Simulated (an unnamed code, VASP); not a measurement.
**Ta2Mo (Ta2Mo in the C11b ordering) in two plane-wave programs**

Wanted: the spread between two codes on one cell, functional and k mesh. The cell is generated by rule, not measured, and may not be a known phase. The cell is taken from a series of runs on this material, whose earlier steps may have relaxed, scaled, displaced or heated it; both programs get it as it stands.

Main program and level: unnamed code; plane waves, with VASP 6.6.1 beside it; PBE.

The structure was built from a prototype and need not be the compound's stable phase.

### 1. The structure

The structure is tetragonal, space group I4/mmm (No. 139). Conventional cell: a = 3.258 Å, b = 3.258 Å, c = 9.775 Å, α = 90.00°, β = 90.00°, γ = 90.00°. Mo has 8 Ta at 2.82 Å nearest. Nearest to Ta lie 4 Mo at 2.82 Å and 4 Ta at 2.82 Å. Farther neighbours are not listed.

### 2. The unnamed code: single point, PBE

The unnamed code runs on its default PAW (the set named soft_2) files.

A single point takes one fixed geometry, so differences don't come from the geometry; what else differs is listed under the comparison.

File input.yaml:

```yaml
crystal:
  lattice:
    - [3.2584, 0.0, 0.0]
    - [0.0, 3.2584, 0.0]
    - [1.6292, 1.6292, 4.8876]
  atoms:
    - { symbol: Mo, position: [0.0, 0.0, 0.0] }
    - { symbol: Ta, position: [0.66666667, 0.66666667, 0.66666667] }
    - { symbol: Ta, position: [0.33333333, 0.33333333, 0.33333333] }
kpoints:
  mp_grid: { grid: [6, 6, 6] }
hamiltonian:
  xc: pbe
scf:
  occupations: { method: gaussian, width: 0.1 }
output:
  forces: true
  stress: true
  eigenvalues: true
```

Started as:

```
$ dft run input.yaml --threads 4 --pin off --max-ram 8192MiB --backend cpu --events-out ev --progress --plain --runs-dir out
```

Numbers of over 12 decimals in the logs are rounded to 6 here.

Output:

```text
Engine: dft, aarch64-unknown-linux-gnu
Pseudopotentials: kind: paw
Pseudopotential: Mo, paw, valence charge 14, recommended cutoff 420 eV (normal), Mo.paw
Pseudopotential: Ta, paw, valence charge 13, recommended cutoff 420 eV (normal), Ta.paw
Functional definition: PBE
  parameter kappa = 0.804
  parameter beta = 0.066725
  exchange = pbe_x(kappa = kappa, mu = beta*pi^2/3)
  correlation = pbe_c(beta = beta)
Crystal: 3 atoms, lattice volume = 51.892 Å³
Basis set: ecut = 420 eV, 989 PW (Γ), exchange–correlation on 48×48×80 points (8 copies of the dense FFT grid, shifted against one another)
Bands: 24, of which v1, the nominal top of the filled ones, is band 20 counted from 1 (19 counted from 0)
Symmetry: 16 space group operations
Space group: I4/mmm (ITA 139), of the structure as read, at distance tolerance 3.7e-5 Å
k-points: 30 of 216
Non-local potential: Mo, projectors of the file, l = 0: 3, l = 1: 2, l = 2: 2, l = 3: 1
Non-local potential: Ta, projectors of the file, l = 0: 3, l = 1: 2, l = 2: 2, l = 3: 1
PAW form: soft (Blöchl's): semilocal exchange-correlation on the pseudo side does not see the compensation charge
PAW one-centre angular grid: Mo, 590 points (default); XC on 64 Gauss nodes
PAW one-centre angular grid: Ta, 590 points (default); XC on 64 Gauss nodes
Initial density: superposition of atomic densities (neutral atoms: chi_scale 0, normalization atom), corrected by the library's trained network
Initial wavefunctions: pseudopotential atomic-orbital guess
Functional: x = pbe(κ = 0.804, μ = 0.219515), c = pbe(β = 0.066725)
SCF iter   1: F=—  HF=-24820.881919 eV  |F-HF|=—  |Δ(HF+E_count)|=         —  Δρ=8.78e-3  dr2=1.17e-1  ethr=1.77e-3  ⟨swp⟩=4.6  Hψ=2985  notcnv=0
preconditioner: auto → Kerker (q_TF=auto, 2.612 Å⁻¹)  [metal: Δε(μ)=0.052 eV  Ē_g=4.216 eV  σ=0.100 eV  W_gap=0.28  n_scr=12 (ndim 8)  ℏωp=20.6 eV  f_vac=0.000  D(μ)=3.81/eV (n_scr^D=32)]
SCF iter   2: F=—  HF=-24820.873204 eV  |F-HF|=—  |Δ(HF+E_count)|=   8.72e-3  Δρ=4.08e-3  dr2=2.69e-2  ethr=2.92e-4  ⟨swp⟩=1.0  Hψ=961  notcnv=0
SCF iter   3: F=—  HF=-24820.870610 eV  |F-HF|=—  |Δ(HF+E_count)|=   2.59e-3  Δρ=5.32e-4  dr2=1.99e-4  ethr=6.73e-5  ⟨swp⟩=1.8  Hψ=774  notcnv=0
SCF iter   4: F=—  HF=-24820.870557 eV  |F-HF|=—  |Δ(HF+E_count)|=   5.30e-5  Δρ=9.22e-5  dr2=7.82e-6  ethr=4.96e-7  ⟨swp⟩=2.0  Hψ=917  notcnv=0
SCF iter   5: F=—  HF=-24820.870562 eV  |F-HF|=—  |Δ(HF+E_count)|=   4.78e-6  Δρ=2.52e-5  dr2=5.81e-7  ethr=1.95e-8  ⟨swp⟩=2.2  Hψ=964  notcnv=0
SCF iter   6: F=-24820.870561 eV  HF=-24820.870561 eV  |F-HF|=5.54e-9  |Δ(HF+E_count)|=   5.82e-8  Δρ=3.97e-6  dr2=1.01e-8  ethr=2.50e-10  ⟨swp⟩=5.4  Hψ=2940  notcnv=0
SCF 1 converged in 6 iterations: F = -24820.870561 eV  dr2 = 1.01e-8
  greatest PAW one-centre occupation: 0.999 electrons in one spin orbital (limit 2), on the Ta atom at site 2 (counted from 0), in its partial waves of l = 0
SCF converged after 6 iterations
Free energy (F): -24820.870561 eV
Harris-Foulkes:  -24820.870561 eV  (|F-HF|=5.54e-9)
Internal energy: -24820.852294 eV  (E = F + TS)
E sigma→0 (E₀):  -24820.861428 eV
Entropy (-TS):   -0.018268 eV (-6.089 meV/atom)
Fermi energy:    19.042847 eV
--- Per-component energies (eV) ---
  E_band       = -268.360169
  E_kinetic    = 1172.757659
  E_local      = -1913.432754  (includes V_loc(G=0)·N_el)
  E_nonlocal   = 172.727471
  E_hartree    = 653.441977
  E_xc         = -620.503262
  E_vxc        = -637.222734  (∫ρ·V_xc dr)
  E_paw        = -19994.671721  (= ΣΔE_a)
  E_vpaw       = -370.074821  (= ΣTr[D̂ρ^β])
  E_aug_tail   = 0.000319  (compensation charges beyond the density's cutoff)
  E_ewald      = -4291.171984
  E_smearing   = -0.018268  (= −TS)
  E_closure    = -0.000000  (closes the sum)
  Σ components = -24820.870561   (vs F -24820.870561, Δ=0.00e0)
--- Forces (eV/Å), atoms counted from 1 ---
  atom   1  Mo    -0.00000000     0.00000000     0.00000000
  atom   2  Ta     0.00000000     0.00000000     1.35030590
  atom   3  Ta     0.00000000     0.00000000    -1.35030590
  max |Σ_I F_I| component: 3.94e-31 eV/Å
--- Stress (GPa, compression-positive) ---
       -0.055903       0.000000       0.000000
        0.000000      -0.055903       0.000000
        0.000000       0.000000       1.684076
  P = ⅓ Tr σ = 0.5241 GPa (5.241 kbar)
--- Band table (eV; the first three rows and the last of 30) ---
  k-point 0: bands = [... 16 lower, 16.3725, 19.1557, 19.1557, 19.2128, 21.0363, 21.0363, 21.7491, 21.7491]
  k-point 1: bands = [... 16 lower, 17.2457, 19.1023, 19.1023, 19.3216, 20.4217, 20.4217, 22.1109, 22.1528]
  k-point 2: bands = [... 16 lower, 18.3914, 18.9939, 18.9939, 19.6146, 19.9103, 19.9103, 21.0993, 21.3716]
  k-point 29: bands = [... 16 lower, 17.4844, 17.5076, 17.9397, 19.5849, 20.4536, 21.8732, 21.9289, 23.0378]
```

Elapsed: 0.51 s, on 4 threads of Arm Neoverse V2, shared host; peak memory 0.34 GiB.

The run ends at a pressure of 0.52 GPa, with forces up to 1.4 eV/Å.

### 3. VASP: single point, PBE

The same cell, functional, mesh and smearing now go to VASP, with its own data sets.

Lines of VASP's logs that name or quote its potential files are left out.

File INCAR:

```
SYSTEM = Ta2Mo
PREC = Accurate
ENCUT = 500
EDIFF = 1E-06
NELM = 120
ISMEAR = 0
SIGMA = 0.1
LREAL = .FALSE.
ALGO = Normal
GGA = PE
NBANDS = 24
LASPH = .TRUE.
LORBIT = 11
LWAVE = .FALSE.
LCHARG = .FALSE.
ISIF = 2
GGA_COMPAT = .FALSE.
```

File POSCAR:

```
Ta2Mo
1.0
    3.2584000000      0.0000000000      0.0000000000
    0.0000000000      3.2584000000      0.0000000000
    1.6292000000      1.6292000000      4.8876000000
Mo Ta
1 2
Direct
    0.0000000000      0.0000000000      0.0000000000
    0.6666666650      0.6666666650      0.6666666700
    0.3333333350      0.3333333350      0.3333333300
```

File KPOINTS:

```
Automatic mesh
0
Gamma
6 6 6
0 0 0
```

PAW data sets: Mo_sv and Ta_pv (PBE family, release 64).

Started as:

```
$ mpirun -np 1 vasp_std
```

Output:

```text
[banner, memory and clock lines left out]
running    1 mpi-ranks, on    1 nodes
 distrk:  each k-point on    1 cores,    1 groups
 distr:  one band on    1 cores,    1 groups

 POSCAR found type information on POSCAR MoTa
 POSCAR found :  2 types and       3 ions
 LDA part: xc-table for (Slater+PW92), standard interpolation
 POSCAR, INCAR and KPOINTS ok, starting setup
 FFT: planning ... GRIDC
 FFT: planning ... GRID_SOFT
 FFT: planning ... GRID
 WAVECAR not read
 entering main loop
       N       E                     dE             d eps       ncg     rms          rms(c)
DAV:   1     0.329162359287E+03    0.32916E+03   -0.19884E+04  1440   0.152E+03
DAV:   2    -0.268333092586E+02   -0.35600E+03   -0.34877E+03  1664   0.452E+02
DAV:   3    -0.363498770403E+02   -0.95166E+01   -0.92560E+01  1864   0.711E+01
DAV:   4    -0.364606360514E+02   -0.11076E+00   -0.11065E+00  1568   0.790E+00
DAV:   5    -0.364628766925E+02   -0.22406E-02   -0.22400E-02  1968   0.875E-01    0.238E+01
DAV:   6    -0.353138176271E+02    0.11491E+01   -0.29608E+00  1544   0.135E+01    0.101E+01
DAV:   7    -0.353811187030E+02   -0.67301E-01   -0.37510E+00  1928   0.129E+01    0.604E+00
DAV:   8    -0.349073518568E+02    0.47377E+00   -0.19930E+00  1864   0.103E+01    0.125E+00
DAV:   9    -0.349069437376E+02    0.40812E-03   -0.66608E-02  1632   0.202E+00    0.654E-01
DAV:  10    -0.349064967782E+02    0.44696E-03   -0.49441E-03  1864   0.605E-01    0.714E-02
DAV:  11    -0.349064434841E+02    0.53294E-04   -0.30566E-04  1744   0.166E-01    0.493E-02
DAV:  12    -0.349064434457E+02    0.38371E-07   -0.24051E-05  1896   0.423E-02    0.842E-03
DAV:  13    -0.349064419732E+02    0.14725E-05   -0.39706E-06  1496   0.176E-02    0.321E-03
DAV:  14    -0.349064416384E+02    0.33481E-06   -0.32580E-07   952   0.562E-03
   1 F= -.34906442E+02 E0= -.34897269E+02  d E =-.183445E-01
```

OUTCAR, selected parts (step 3):

```text
ion  position               nearest neighbor table
   1  0.000  0.000  0.000-   2 2.82   2 2.82   2 2.82   2 2.82   3 2.82   3 2.82   3 2.82   3 2.82
                             3 3.26   2 3.26
   2  0.667  0.667  0.667-   1 2.82   1 2.82   1 2.82   1 2.82   3 2.82   3 2.82   3 2.82   3 2.82
                             3 3.26   1 3.26
   3  0.333  0.333  0.333-   1 2.82   1 2.82   1 2.82   1 2.82   2 2.82   2 2.82   2 2.82   2 2.82
                             2 3.26   1 3.26

  LATTYP: Found a body centered tetragonal cell.
 ALAT       =     3.2584000000
 C/A-ratio  =     3.0000000000

 Subroutine GETGRP returns: Found 16 space group operations
 (whereof 16 operations were pure point group operations)

The static configuration has the point symmetry D_4h.

 Found     30 irreducible k-points:

   k-points           NKPTS =     30   k-points in BZ     NKDIM =     30   number of bands    NBANDS=     24

   dimension x,y,z NGX =    24 NGY =   24 NGZ =   40
   dimension x,y,z NGXF=    48 NGYF=   48 NGZF=   80

   ENCUT  =  500.0 eV  36.75 Ry    6.06 a.u.   5.94  5.94  9.85*2*pi/ulx,y,z

   NELECT =      36.0000    total number of electrons

 k-points in reciprocal lattice and weights: Automatic mesh
   0.00000000  0.00000000  0.00000000       0.005
   0.16666667  0.00000000  0.00000000       0.037
   0.33333333  0.00000000  0.00000000       0.037
   0.50000000  0.00000000  0.00000000       0.019
   0.16666667  0.16666667  0.00000000       0.037
   0.33333333  0.16666667  0.00000000       0.074
   0.50000000  0.16666667  0.00000000       0.074
  -0.33333333  0.16666667  0.00000000       0.074
  -0.16666667  0.16666667  0.00000000       0.019
[...]
-0.16666667 -0.16666667  0.33333333       0.019
   0.00000000  0.00000000  0.50000000       0.005

 average (electrostatic) potential at core
       1 -73.5084       2 -34.6236       3 -34.6236

 E-fermi :   7.3469

 k-point     1 :       0.0000    0.0000    0.0000
  band No.  band energies     occupation
    ...
     11      -0.1532      2.00000
     12       4.4998      2.00000
     13       4.5173      2.00000
     14       4.5212      2.00000
     15       4.6753      2.00000
     16       7.4605      0.10837
     17       7.4605      0.10837
     18       7.5171      0.01609
     19       9.3406      0.00000
     20       9.3406      0.00000
    ...

 k-point     2 :       0.1667    0.0000    0.0000
  band No.  band energies     occupation
    ...
     12       4.2657      2.00000
     13       4.3697      2.00000
     14       4.8463      2.00000
     15       5.5068      2.00000
     16       7.2743      1.69534
     17       7.4024      0.43317
     18       7.4212      0.29332
     19       8.3535      0.00000
     20       8.8138      0.00000
     21       8.9651      0.00000
    ...

 k-point     3 :       0.3333    0.0000    0.0000
  band No.  band energies     occupation
    ...
     13       4.2596      2.00000
     14       5.6040      2.00000
     15       6.0174      2.00000
     16       6.8871      2.00000
     17       7.0958      1.99962
     18       7.4573      0.11861
     19       7.7666      0.00000
     20       8.5147      0.00000
     21       9.2233      0.00000
     22       9.4502      0.00000
    ...

  Total        0.0587787      0.0587787      0.6185904      0.0000000      0.0000000      0.0000000
  in kB        1.8147875      1.8147875     19.0989422      0.0000000      0.0000000      0.0000000
  external PRESSURE =       7.5761724 kB  Pullay stress =       0.0000000 kB

  energy-cutoff  :      500.00
  volume of cell :       51.89
      direct lattice vectors                 reciprocal lattice vectors
     3.258400000  0.000000000  0.000000000     0.306899092  0.000000000 -0.102299697
     0.000000000  3.258400000  0.000000000     0.000000000  0.306899092 -0.102299697
     1.629200000  1.629200000  4.887600000     0.000000000  0.000000000  0.204599394

 POSITION                                       TOTAL-FORCE (eV/Angst)
 -----------------------------------------------------------------------------------
      0.00000      0.00000      0.00000         0.000000      0.000000      0.000000
      3.25840      3.25840      3.25840         0.000000      0.000000      1.340980
      1.62920      1.62920      1.62920        -0.000000     -0.000000     -1.340980
 -----------------------------------------------------------------------------------
    total drift:                                0.000000      0.000000      0.000000

  FREE ENERGIE OF THE ION-ELECTRON SYSTEM (eV)
  ---------------------------------------------------
  free  energy   TOTEN  =       -34.9064416384 eV

  energy  without entropy=      -34.8880971677  energy(sigma->0) =      -34.89726940

 total charge
# of ion       s       p       d       tot
------------------------------------------
    1        2.348   6.163   3.980  12.491
    2        0.380   6.184   2.370   8.933
    3        0.380   6.184   2.370   8.933
--------------------------------------------------
tot          3.109  18.531   8.719  30.358

[... 3 further parts left out ...]
```

The k-mesh is coarse for a metal.

The run ends at a pressure of 0.76 GPa, with forces up to 1.3 eV/Å.

### 4. Comparison

Known differences besides the potentials themselves: the data sets hold 40 valence electrons in the unnamed code (on its default PAW (the set named soft_2) files) and 36 in VASP; the cutoff is 420 eV in the unnamed code and 500 eV in VASP. Total energies have different zeros and are not compared.

Both answers:

```
      quantity  unnamed  VASP  difference
pressure (GPa)    0.52  0.76       -0.23
```

Forces (eV/Å; atoms numbered as in POSCAR):

```
atom       unnamed x, y, z          VASP x, y, z
 Mo1   0.000, 0.000, 0.000   0.000, 0.000, 0.000
 Ta2   0.000, 0.000, 1.350   0.000, 0.000, 1.341
 Ta3  0.000, 0.000, -1.350  0.000, 0.000, -1.341
```

The forces differ by 4.4 meV/Å r.m.s., which is 0.7 % of the r.m.s. force of 0.632 eV/Å (both taken over all components).

(Continued in part 2 of 2.)

[Lines on the potential files, build, host, timing and source positions are cut from VASP's logs without a mark.]

[Logs are printed without paths, hosts, clocks, repeated set-up lines and the standing remarks that a program may print on its own settings, such as how far it seeks lower states.]

[Hosts, paths, dates, database ids (printed as entryN), source tags and the programs' standing remarks are cut or masked in the printed files.]

[VASP runs that did not converge can be left out without a line of their own.]
